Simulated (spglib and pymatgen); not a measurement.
# Sm3CuSiS7 in P6₃

```cif
data_Cu2S14Si2Sm6
_chemical_formula_sum 'Sm6 Si2 Cu2 S14'
_space_group_name_H-M_alt 'P63'
_space_group_IT_number 173
_space_group_name_Hall 'P 6c'
_cell_length_a 10.09575
_cell_length_b 10.09575
_cell_length_c 5.75517
_cell_angle_alpha 90.000
_cell_angle_beta 90.000
_cell_angle_gamma 120.000
loop_
_atom_site_label
_atom_site_type_symbol
_atom_site_symmetry_multiplicity
_atom_site_Wyckoff_symbol
_atom_site_fract_x
_atom_site_fract_y
_atom_site_fract_z
_atom_site_occupancy
Sm1 Sm 6 c 0.35645 0.23168 0.25011 1
Si1 Si 2 b 0.33333 0.66667 0.33741 1
Cu1 Cu 2 a 0.00000 0.00000 0.22010 1
S1 S 6 c 0.08886 0.25390 0.23223 1
S2 S 6 c 0.11040 0.58696 0.48351 1
S3 S 2 b 0.66667 0.33333 0.47023 1
```

Task: Can this crystal be polar, piezoelectric or chiral, and how many independent tensor components has it?

Result: 
```
Quantity                                                                               Result
------------------------  -------------------------------------------------------------------
Point group                                                                                 6
Centre of inversion                                                                        no
Chiral (Sohncke) group                                                                    yes
Spontaneous polarisation                                                allowed, components z
Dielectric tensor                                       2 independent; non-zero ε11, ε22, ε33
Piezoelectric tensor                4 independent; non-zero d14, d15, d24, d25, d31, d32, d33
Elastic tensor            5 independent; non-zero C11, C12, C13, C22, C23, C33, C44, C55, C66
```

(Cartesian frame: a along x, b in the xy plane; Voigt indices.)

Coordinates from mp-554097 of the Materials Project (computed, not measured). By spglib and pymatgen, symprec 0.01 Å.
